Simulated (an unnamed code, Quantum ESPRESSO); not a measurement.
# Sc2NOF MXene, 1 layer in an electric field, part 7 of 7

How does Sc2NOF MXene, 1 layer respond to a gate-like field without added charge?

Quantum ESPRESSO 7.5; plane-wave DFT, PBE, GBRV ultrasoft pseudopotentials; geometry and cross-check by the unnamed code with PAW datasets.

So far. Step 14 (Density by pp.x): The density integrates to 40.000 electrons, as the 40 of the input ask. Step 19 (The same in the unnamed code: field 0.1 V/Å): At 0.1 V/Å the unnamed code's dipole is -0.0206 e Å against -0.0192 from pw.x.

### Step 23. SCF with pw.x, with degauss = 0.1

One more run, with a changed input.

File f1.bad.in:

```
&control
  prefix = 'f1.bad'
  outdir = './out'
  pseudo_dir = './pseudo'
  calculation = 'scf'
  tprnfor = .true.
  tefield = .true.
  dipfield = .true.
/
&system
  ibrav = 0
  nat = 5
  ntyp = 4
  ecutwfc = 40
  ecutrho = 200
  occupations = 'smearing'
  smearing = 'fd'
  degauss = 0.1
  edir = 3
  emaxpos = 0.97
  eopreg = 0.04
  eamp = 0.00194469
/
&electrons
  conv_thr = 1e-09
  mixing_beta = 0.4
  electron_maxstep = 60
  mixing_mode = 'plain'
/
ATOMIC_SPECIES
  F   18.9984  f_pbe_v1.4.uspp.F.UPF
  Sc  44.9559  sc_pbe_v1.uspp.F.UPF
  N   14.0070  n_pbe_v1.2.uspp.F.UPF
  O   15.9990  o_pbe_v1.2.uspp.F.UPF
CELL_PARAMETERS angstrom
  3.23878859254119 0.00000000000000 0.00000000000000
  -1.61939429627059 2.80487319862792 0.00000000000000
  0.00000000000000 0.00000000000000 21.75096423340000
ATOMIC_POSITIONS crystal
  F   0.333333333333 0.666666666667 0.389296549012
  Sc  0.666666666667 0.333333333333 0.443649845820
  N   -0.000000000000 -0.000000000000 0.491598933042
  Sc  0.333333333333 0.666666666667 0.565122896388
  O   0.666666666667 0.333333333333 0.598558191438
K_POINTS automatic
  12 12 1 0 0 0
```

Command:

```sh
$ OMP_NUM_THREADS=1 mpirun -n 4 pw.x -nk 4 -in f1.bad.in > f1.bad.out
```

What it wrote:

```text
[banner, memory and clock lines left out]
Program PWSCF v.7.5 starts
[citation notice left out]

[...]
bravais-lattice index     =            0
     lattice parameter (alat)  =       6.1204  a.u.
     unit-cell volume          =    1333.4322 (a.u.)^3
     number of atoms/cell      =            5
     number of atomic types    =            4
     number of electrons       =        40.00
     number of Kohn-Sham states=           24
     kinetic-energy cutoff     =      40.0000  Ry
     charge density cutoff     =     200.0000  Ry
     scf convergence threshold =      1.0E-09
     mixing beta               =       0.4000
     number of iterations used =            8  plain     mixing
     Exchange-correlation= SLA  PW   PBE  PBE
                           (   1   4   3   4   0   0   0)

[...]
PseudoPot. # 1 for F  read from file:
     ./pseudo/f_pbe_v1.4.uspp.F.UPF
     Pseudo is Ultrasoft, Zval =  7.0
     Generated by new atomic code, or converted to UPF format
     Using radial grid of  799 points,  4 beta functions with:
                l(1) =   0
                l(2) =   0
                l(3) =   1
                l(4) =   1
     Q(r) pseudized with  8 coefficients,  rinner =    0.950   0.950   0.950

     PseudoPot. # 2 for Sc read from file:
     ./pseudo/sc_pbe_v1.uspp.F.UPF
     Pseudo is Ultrasoft + core correction, Zval = 11.0
     Generated by new atomic code, or converted to UPF format
     Using radial grid of  849 points,  6 beta functions with:
                l(1) =   0
                l(2) =   0
                l(3) =   1
                l(4) =   1
                l(5) =   2
                l(6) =   2
     Q(r) pseudized with  6 coefficients,  rinner =    1.200   1.200   1.200
                                                       1.200   1.200

     PseudoPot. # 3 for N  read from file:
     ./pseudo/n_pbe_v1.2.uspp.F.UPF
     Pseudo is Ultrasoft + core correction, Zval =  5.0
     Generated by new atomic code, or converted to UPF format
     Using radial grid of  729 points,  4 beta functions with:
                l(1) =   0
                l(2) =   0
                l(3) =   1
                l(4) =   1
     Q(r) pseudized with  8 coefficients,  rinner =    0.900   0.900   0.900

     PseudoPot. # 4 for O  read from file:
     ./pseudo/o_pbe_v1.2.uspp.F.UPF
     Pseudo is Ultrasoft + core correction, Zval =  6.0
     Generated by new atomic code, or converted to UPF format
     Using radial grid of  737 points,  5 beta functions with:
                l(1) =   0
                l(2) =   0
                l(3) =   1
                l(4) =   1
                l(5) =   2
     Q(r) pseudized with  8 coefficients,  rinner =    0.900   0.900   0.900
                                                       0.900   0.900

     atomic species   valence    mass     pseudopotential
     F                 7.00    18.99840     F ( 1.00)
     Sc               11.00    44.95590     Sc( 1.00)
     N                 5.00    14.00700     N ( 1.00)
     O                 6.00    15.99900     O ( 1.00)

     No symmetry found

[...]
number of k points=    74  Fermi-Dirac smearing, width (Ry)=  0.1000
[...]
Dense  grid:    63707 G-vectors     FFT dimensions: (  27,  27, 192)

     Smooth grid:    45729 G-vectors     FFT dimensions: (  25,  25, 180)

     Check: negative core charge=   -0.000002

     Initial potential from superposition of free atoms

     starting charge      39.9952, renormalised to      40.0000

     negative rho (up, down):  9.524E-04 0.000E+00

     Adding external electric field

     Computed dipole along edir(3) :
        Dipole                0.0015 Ry au,          0.0038 Debye
        Dipole field          0.0000 Ry au,

        E field amplitude [Ha a.u.]:  1.9447E-03
        Potential amp.        0.1523 Ry
        Total length         39.4592 bohr

     Starting wfcs are   38 randomized atomic wfcs

     Self-consistent Calculation

     iteration #  1     ecut=    40.00 Ry     beta= 0.40
     Davidson diagonalization with overlap
     ethr =  1.00E-02,  avg # of iterations =  2.0

     negative rho (up, down):  9.118E-04 0.000E+00

     Adding external electric field

     Computed dipole along edir(3) :
        Dipole               -0.3504 Ry au,         -0.8906 Debye
        Dipole field         -0.0033 Ry au,

        E field amplitude [Ha a.u.]:  1.9447E-03
        Potential amp.        0.4141 Ry
        Total length         39.4592 bohr

     total energy              =    -290.20531066 Ry
     estimated scf accuracy    <       1.43307688 Ry

     iteration #  2     ecut=    40.00 Ry     beta= 0.40
[...]
negative rho (up, down):  8.960E-04 0.000E+00

[...]
Dipole                0.7623 Ry au,          1.9377 Debye
[...]
E field amplitude [Ha a.u.]:  1.9447E-03
[...]
total energy              =    -289.97587659 Ry
     estimated scf accuracy    <       3.70749294 Ry

     iteration #  3     ecut=    40.00 Ry     beta= 0.40
[...]
negative rho (up, down):  8.283E-04 0.000E+00

[...]
Dipole               -0.0057 Ry au,         -0.0145 Debye
[...]
E field amplitude [Ha a.u.]:  1.9447E-03
[...]
total energy              =    -290.00052357 Ry
     estimated scf accuracy    <      12.34129692 Ry

     iteration #  4     ecut=    40.00 Ry     beta= 0.40
[...]
negative rho (up, down):  8.227E-04 0.000E+00

[...]
Dipole                0.0076 Ry au,          0.0192 Debye
[...]
E field amplitude [Ha a.u.]:  1.9447E-03
[...]
total energy              =    -290.65151589 Ry
     estimated scf accuracy    <       0.11180860 Ry

     iteration #  5     ecut=    40.00 Ry     beta= 0.40
[...]
negative rho (up, down):  7.912E-04 0.000E+00

[...]
Dipole                0.0346 Ry au,          0.0879 Debye
[...]
E field amplitude [Ha a.u.]:  1.9447E-03
[...]
total energy              =    -290.66341756 Ry
     estimated scf accuracy    <       0.02427470 Ry

     iteration #  6     ecut=    40.00 Ry     beta= 0.40
[...]
negative rho (up, down):  7.806E-04 0.000E+00

[...]
Dipole                0.0657 Ry au,          0.1671 Debye
[...]
E field amplitude [Ha a.u.]:  1.9447E-03
[...]
total energy              =    -290.66450484 Ry
     estimated scf accuracy    <       0.00542982 Ry

[...]
iteration # 13     ecut=    40.00 Ry     beta= 0.40
[...]
negative rho (up, down):  8.834E-04 0.000E+00

[...]
Dipole                0.0717 Ry au,          0.1823 Debye
[...]
E field amplitude [Ha a.u.]:  1.9447E-03
[...]
total energy              =    -290.66568440 Ry
     estimated scf accuracy    <       0.00000038 Ry

     iteration # 14     ecut=    40.00 Ry     beta= 0.40
[...]
c_bands:  1 eigenvalues not converged
[...]
negative rho (up, down):  8.827E-04 0.000E+00

[...]
Dipole                0.0718 Ry au,          0.1825 Debye
[...]
E field amplitude [Ha a.u.]:  1.9447E-03
[...]
total energy              =    -290.66568446 Ry
     estimated scf accuracy    <       0.00000005 Ry

     iteration # 15     ecut=    40.00 Ry     beta= 0.40
[...]
c_bands:  1 eigenvalues not converged
[...]
negative rho (up, down):  8.826E-04 0.000E+00

[...]
Dipole                0.0718 Ry au,          0.1825 Debye
[...]
E field amplitude [Ha a.u.]:  1.9447E-03
[...]
total energy              =    -290.66568447 Ry
     estimated scf accuracy    <          5.6E-09 Ry

     iteration # 16     ecut=    40.00 Ry     beta= 0.40
[...]
negative rho (up, down):  8.824E-04 0.000E+00

[...]
Dipole                0.0718 Ry au,          0.1826 Debye
[...]
E field amplitude [Ha a.u.]:  1.9447E-03
[...]
End of self-consistent calculation

          k = 0.0000 0.0000 0.0000 (  5711 PWs)   bands (ev):

   -48.9504 -48.8499 -27.9650 -27.5947 -27.4649 -27.4649 -27.3678 -27.3678
   -24.6009 -18.7123 -14.2628  -6.6505  -6.2794  -6.2794  -4.9994  -4.8897
    -4.8897  -3.1034  -2.5835  -2.5835   2.3914   2.3914   2.6087   3.3353

          k = 0.0000 0.0962 0.0000 (  5677 PWs)   bands (ev):

   -48.9463 -48.8459 -27.9487 -27.6144 -27.4950 -27.4725 -27.4081 -27.3748
   -24.5846 -18.6667 -14.2393  -6.6343  -6.3215  -6.2742  -5.0108  -4.8844
    -4.8412  -3.0999  -2.6944  -2.6253   2.2557   2.4587   2.7102   3.1869

[...]
the Fermi energy is    -0.1686 ev

!    total energy              =    -290.66568447 Ry
     estimated scf accuracy    <          5.9E-10 Ry
     smearing contrib. (-TS)   =      -0.58091055 Ry
     internal energy E=F+TS    =    -290.08477392 Ry

     The total energy is F=E-TS. E is the sum of the following terms:
     one-electron contribution =   -2359.35301101 Ry
     hartree contribution      =    1183.52218974 Ry
     xc contribution           =     -49.05234721 Ry
     ewald contribution        =     934.79862533 Ry
     electric field correction =      -0.00023076 Ry

     convergence has been achieved in  16 iterations

     negative rho (up, down):  8.824E-04 0.000E+00

     Forces acting on atoms (cartesian axes, Ry/au):

     atom    1 type  1   force =     0.00000026    0.00000038   -0.00647826
     atom    2 type  2   force =    -0.00000020    0.00000030   -0.03822507
     atom    3 type  3   force =     0.00000096    0.00000076    0.04333409
     atom    4 type  2   force =    -0.00000267   -0.00000311   -0.03635777
     atom    5 type  4   force =     0.00000165    0.00000167    0.03772702

     Total force =     0.078270     Total SCF correction =     0.000061

[...]
```

Residual by cycle:

cycle, log10 residual and a bar from the least value:
```
        1        0.2 #############################
        2        0.6 ##############################
        4       -1.0 #########################
        5       -1.6 #######################
        6       -2.3 #####################
        8       -2.9 ###################
        9       -3.5 ##################
       11       -5.4 ############
       12       -5.8 ###########
       13       -6.4 #########
       15       -8.3 ###
       16       -9.2
```

The cycle converged. A setting was moved off its sound value on purpose, so this run is a test.

The fault put into the input: a smearing typed in eV where Ry are read (system.degauss = 0.1).

Beside the run it was changed from:

| quantity | this run | unchanged run | difference |
| --- | --- | --- | --- |
| dipole along the normal (e·Å) | 0.03802 | -0.01922 | 0.057 |
| free energy (eV) | -3954.708 | -3951.924 | -2.8 |
| SCF iterations | 16 | 9 |  |

The free energy moves by -5.6e+02 meV an atom.

This run starts from superposed atoms, the unchanged one from a saved density, so their iteration counts don't compare.

The free energy holds the smearing's entropy term, so it moves with degauss by construction.

The physical values in this table move by up to 3e+02 %.

### Step 24. By hand

α = Δp/E = (-0.01922 − (-0.04368)) e Å / 0.1 V/Å = 0.2446 e Å²/V; times e/(4πε₀) = 14.40 V Å this is 3.523 Å³. With A = 9.084 Å², 4πα/A = 4.873 Å.

### Step 25. Summary of results

* polarisability along the normal, a cell: 3.52 Å³
* sheet polarisability 4πα/A: 4.87 Å
* dipole without a field: -0.0437 e·Å
* Kohn-Sham ionisation potential, upper face: 7.51 eV
* gap along the path at 0 V/Å: 3.65 eV
* gap along the path at 0.2 V/Å: 3.65 eV
* gap along the path at -0.2 V/Å: 3.65 eV

The sheet answers a field with a polarisability of 3.52 Å³ a cell, or 4πα/A = 4.87 Å (PBE, GBRV ultrasoft). In pw.x the dipole follows the field linearly over the range tried. A perfect conductor 4.87 Å thick would screen alike; the outer atoms lie 4.55 Å apart. At 0.1 V/Å the sheet takes 0.487 eV off the potential drop. At 0.2 V/Å the gap along the path is unchanged within 0.01 eV. Quantum ESPRESSO and the unnamed code give 3.523 and 3.531 Å³ for the polarisability (pw.x from 0 and 0.1 V/Å, the unnamed code from ±0.1 V/Å), which agree. The ions stay at their zero-field places, so this is the electrons' response alone. Semilocal gaps are too small, and in strong fields empty levels can belong to the vacuum.

[Logs are printed without paths, hosts, clocks, repeated set-up lines and the standing remarks that a program may print on its own settings, such as how far it seeks lower states.]

[Hosts, paths, dates, database ids (printed as entryN), source tags and the programs' standing remarks are cut or masked in the printed files.]

[Maps of the electrostatic potential energy from the unnamed code leave out the sawtooth potential of an applied field or a dipole correction, so their vacuum need not be flat; planar profiles and work functions include it.]
